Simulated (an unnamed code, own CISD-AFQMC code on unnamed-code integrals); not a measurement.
H2B2O, SMILES `BB=O` (charge 0, multiplicity 1).

Cartesian coordinates (Å):
SMILES: BB=O
```xyz
5

B     -0.6277     0.0074     0.3969
B      0.9393    -0.0111    -0.1734
O      2.0707    -0.0244    -0.5855
H     -1.2100    -1.0098     0.5831
H     -1.1722     1.0378     0.6207
```
Charge 0, multiplicity 1.

Frozen-core energies in cc-pVDZ from the unnamed code at a geometry from B3LYP-D3(BJ)/def2-TZVP; the HF reference has <S^2> = 0.00 and the T1 diagnostic is 0.021.

```csv
level,energy (Ha)
HF,-125.42325
MP2,-125.76294
CCSD,-125.78490
```

Q: Estimate the energies of CCSD(T), CCSDT, phaseless AFQMC, CISD trial (own CISD-AFQMC code on the unnamed code integrals; ±0.40 mHa) and CCSDT(Q), and give each level's difference from CCSDT(Q).

A: 
| level | energy (Ha) | difference from CCSDT(Q) (mHa) |
|---|---|---|
| MP2 | -125.76294 | 35.88 |
| CCSD | -125.78490 | 13.91 |
| CCSD(T) | -125.79669 | 2.12 |
| CCSDT | -125.79757 | 1.24 |
| phaseless AFQMC, CISD trial (own CISD-AFQMC code on the unnamed code integrals; ±0.40 mHa) | -125.79804 | 0.77 |
| CCSDT(Q) | -125.79881 | 0.00 |
